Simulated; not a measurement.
Unnamed-code run on ZnF₂ (P4_2/mnm, 6 atoms in the cell): self-consistent single point.

Computed with HSE06, PAW files made with PBE (plane waves; the unnamed code).

```xyz
6
Lattice="4.5858 0.0000 0.0000 0.0000 4.5858 0.0000 0.0000 0.0000 3.0549" Properties=species:S:1:pos:R:3 pbc="T T T"
Zn     2.2929     2.2929     1.5274
Zn     0.0000     0.0000     0.0000
F      3.1957     3.1957     0.0000
F      1.3902     1.3902     0.0000
F      3.6831     0.9028     1.5274
F      0.9028     3.6831     1.5274
```

Reference input (self-consistent single point, DFT, HSE06, plane waves, PAW files made with PBE): basis.ecutwfc = 30.9 Ry; kpoints.mp_grid.grid = 4 4 6; hamiltonian.xc = hse06; hamiltonian.pseudopotentials = {kind: paw} (the program's default PAW files); scf.occupations.method = fermi_dirac; scf.occupations.width = 0.0007 Ry. This run's input differs from it in these lines:

Input for the unnamed code:
```diff
@@ -14,3 +14,3 @@
 basis:
-  ecutwfc: 30.9 Ry
+  ecutwfc: 21.7 Ry
 kpoints:
```

Output (repeated stretches shortened):

```
   [... inner SCF lines left out ...]
SCF 1 stopped early in 5 iterations: F = -9871.612325 eV  dr2 = 4.06e-4
Functional: x = pbe(κ = 0.804, μ = 0.2195149727645171) + 0.25 (exact − pbe) at short range (hse, ω = 0.20786987370883472 Å⁻¹), c = pbe(β = 0.06672455060314922); HSE06 as pw.x's `hse` composes it (authors' and Libxc's form: `xc: wpbeh`)
Exchange kernel: α = 0.2500, screened, ω = 0.2079 Å⁻¹, Wigner–Seitz truncation, v(0) = 1043.0895 eV·Å³, q-mesh 4×4×6, nearest image of the exchange supercell L = 18.33 Å, pair-density grid 24×24×18, without the augmentation charges, whose exchange [...]
SCF 2 stopped early in 7 iterations: F = -9871.764445 eV  dr2 = 1.94e-6
hybrid outer 1: dexx = +2.536e-2 eV, tail = 1.58e-4 eV
Exchange kernel: α = 0.2500, screened, ω = 0.2079 Å⁻¹, Wigner–Seitz truncation, v(0) = 1043.0895 eV·Å³, q-mesh 4×4×6, nearest image of the exchange supercell L = 18.33 Å, pair-density grid 24×24×18, without the augmentation charges, whose exchange [...]
SCF 3 converged in 4 iterations: F = -9871.763825 eV  dr2 = 7.69e-10
hybrid outer 2: dexx = +1.583e-6 eV, tail = 7.23e-8 eV, Δε = 4.88e-3 eV (about 1.40e-4 eV left of the loop's levels), ΔF = 8.29e-4 eV/Å (tail 3.41e-4)
hybrid SCF converged: 2 outer / 11 inner (+5 warm-up), last move |dexx| = 1.58e-6 eV, tail = 7.23e-8 eV
Stability not checked (fock_operator)
Free energy (F): -9871.763825 eV
Frozen-core exchange: fock
Internal energy: -9871.763825 eV  (E = F + TS)
E sigma→0 (E₀):  -9871.763825 eV
Fermi energy:    6.157465 eV
--- Forces (eV/Å), atoms counted from 1 ---
  atom   1  Zn     0.00000000     0.00000000     0.00000000
  atom   2  Zn     0.00000000    -0.00000000     0.00000000
  atom   3  F      0.06779804     0.06779804     0.00000000
  atom   4  F     -0.06779804    -0.06779804     0.00000000
  atom   5  F     -0.06779804     0.06779804     0.00000000
  atom   6  F      0.06779804    -0.06779804     0.00000000
--- Stress (GPa, compression-positive) ---
       11.037270       0.000000       0.000000
        0.000000      11.037270       0.000000
        0.000000       0.000000      13.137425
  P = ⅓ Tr σ = 11.7373 GPa (117.373 kbar)
  The stress holds the Pulay correction. Without it, at fixed plane waves, as pw.x and ABINIT print it: P = -21.1194 GPa
```

The run converged, with 16 iterations in all over 3 SCF loops. Against the reference run the free energy rises by 316 meV/atom, the pressure goes from 13.20 to 11.74 GPa, the largest force goes from 0.104 to 0.096 eV/Å and the gap on the mesh goes from 6.344 to 6.384 eV.

The starting cell comes from a database of computed structures (which also holds hypothetical and non-ambient phases and stackings), without a prior relaxation at this level. Its lattice was rescaled by a random factor within 2.5 % of one. The unnamed code's pressure includes its estimate of the finite-basis (Pulay) stress. Without the estimate this run gives -21.12 GPa. The cutoff lies below the one recommended for these files.
